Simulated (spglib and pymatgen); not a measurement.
# HoZn₃ structure problem

```
CELL_PARAMETERS angstrom
      6.60293     0.00000     0.00000
      0.00000     4.31014     0.00000
      0.00000     0.00000     9.97371
ATOMIC_POSITIONS crystal
  Ho 0.27827 0.25000 0.66114
  Ho 0.72173 0.75000 0.33886
  Ho 0.22173 0.75000 0.16114
  Ho 0.77827 0.25000 0.83886
  Zn 0.53751 0.25000 0.10613
  Zn 0.46249 0.75000 0.89387
  Zn 0.96249 0.75000 0.60613
  Zn 0.03751 0.25000 0.39387
  Zn 0.27781 0.75000 0.45574
  Zn 0.72219 0.25000 0.54426
  Zn 0.22219 0.25000 0.95574
  Zn 0.77781 0.75000 0.04426
  Zn 0.58095 0.75000 0.64526
  Zn 0.41905 0.25000 0.35474
  Zn 0.91905 0.25000 0.14526
  Zn 0.08095 0.75000 0.85474
```

Task: Write the same structure as an XYZ file.

Result: 
```xyz
16
Lattice="6.6029 0.0000 0.0000 0.0000 4.3101 0.0000 0.0000 0.0000 9.9737" Properties=species:S:1:pos:R:3 pbc="T T T"
Ho     1.8374     1.0775     6.5940
Ho     4.7655     3.2326     3.3797
Ho     1.4641     3.2326     1.6072
Ho     5.1389     1.0775     8.3665
Zn     3.5491     1.0775     1.0585
Zn     3.0538     3.2326     8.9152
Zn     6.3553     3.2326     6.0454
Zn     0.2477     1.0775     3.9283
Zn     1.8344     3.2326     4.5454
Zn     4.7686     1.0775     5.4283
Zn     1.4671     1.0775     9.5323
Zn     5.1358     3.2326     0.4414
Zn     3.8360     3.2326     6.4356
Zn     2.7670     1.0775     3.5381
Zn     6.0684     1.0775     1.4488
Zn     0.5345     3.2326     8.5249
```

Coordinates from mp-30736 of the Materials Project (computed, not measured). (spglib and pymatgen; tolerance 0.01 Å.)
